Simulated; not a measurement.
# Predicting one run from its neighbours: the energy against the mesh, CdS (P3m1, 4 atoms in the cell)

```xyz
4
Lattice="2.0762 -3.5961 0.0000 2.0762 3.5961 0.0000 0.0000 0.0000 6.7402" Properties=species:S:1:pos:R:3 pbc="T T T"
Cd     2.0762    -1.1987     3.4201
Cd     2.0762     1.1987     0.0000
S      2.0762    -1.1987     5.9111
S      2.0762     1.1987     2.5410
```

Level of theory: PBEsol, default PAW files made with PBE (plane waves).

Base settings: basis.ecutwfc = 420 eV; kpoints.mp_grid.grid = 7 7 4; hamiltonian.xc = pbesol; hamiltonian.pseudopotentials = {kind: paw} (the program's default PAW files); scf.occupations.method = fermi_dirac; scf.occupations.width = 0.02 eV.

The last step of the ladder, which sets the zero, is kpoints.mp_grid.grid = 20 20 11.

The starting cell has typed, rounded lattice constants, without a prior relaxation at this level. Its lattice was rescaled by up to half a per cent. One atom was moved a little off its site on purpose.

The meshes are centred on Γ.

In a gapped crystal the sum over the mesh converges exponentially with the size of the supercell that the mesh stands for: ln(ΔF) = a + b·N.

| kpoints.mp_grid.grid | divisions along the first axis | F less the last step's (meV/atom) | ln of it |
|---|---|---|---|
| 4 4 2 | 4 | 9.43 | 2.244 |
| 4 4 3 | 4 | ? | ? |
| 5 5 3 | 5 | 2.68 | 0.986 |
| 6 6 3 | 6 | 1.10 | 0.095 |
| 7 7 4 | 7 | 0.28 | -1.273 |

### Question
Fit the line to the 4 rows given and predict the withheld one.

### Answer
Means: x̄ = 5.5000, ȳ = 0.51300. Σ(x − x̄)(y − ȳ) = -5.721 and Σ(x − x̄)² = 5.000, so b = -1.144 and a = ȳ − b·x̄ = 6.8050; each further division cuts the miss by a factor of 3.1. The largest residual of the fitted rows is 0.15. At x = 4 the line gives 2.229, that is 9.29 meV/atom. The run gave 9.11 meV/atom, a miss of 0.18 meV/atom (2 %). The table is a window of a longer ladder. The rows were chosen because the form fits them, the withheld one included, so this shows the method and is no test of the form.

Left out of this page: 12 runs of the series outside the window shown, repeating another row's setting, or not comparable.

Keys are those of the program.
